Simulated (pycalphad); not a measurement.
CALPHAD calculation (pycalphad, COST 507 light-alloy database (1999)), 1 atm. No gas phase is included, though pure Al would boil below 2777 °C. The data set is of 1999 and partly superseded. Kinetics are ignored, which matters at the lower temperatures.

**Ta-5.9Al (at.%): equilibrium cooling sequence**

```json
[
 {"T (°C)": "2295.4", "phases above": "bcc + liquid", "phases below": "bcc"},
 {"T (°C)": "1456.7", "phases above": "bcc", "phases below": "bcc + SIGMA"}
]
```

Changes were sought between steps of 75 K, so a narrower field can be missed. At the top of the range, 2777 °C, the alloy is not yet fully liquid: it holds bcc + liquid.

Database names, with the compositions (at.%) that they take in these runs: SIGMA: Ta 73 Al 27.
